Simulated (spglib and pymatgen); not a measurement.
**SiSnPt₅ in P4/mmm**

Space group P4/mmm (No. 123); a = b = 3.9830 Å, c = 7.0431 Å, α = β = γ = 90.00°

```tsv
atom	site	symmetry	x	y	z
Si	1b	4/mmm	0.0000	0.0000	0.5000
Sn	1c	4/mmm	0.5000	0.5000	0.0000
Pt	4i	2mm.	0.0000	0.5000	0.2955
Pt	1a	4/mmm	0.0000	0.0000	0.0000
```

**Question.** Do the factor-group analysis of the Γ-point phonons.

**Answer.** Point group 4/mmm, 7 atoms in the primitive cell, 21 modes. Γ = A1g + B1g + 2Eg + 4A2u + B2u + 5Eu. Acoustic: A2u + Eu. IR active: 3A2u + 4Eu. Raman active: A1g + B1g + 2Eg. Silent: B2u. (Labels as in phonopy's character tables, standard setting.)

Coordinates from mp-1025324 of the Materials Project (computed, not measured). By spglib and pymatgen, symprec 0.01 Å.
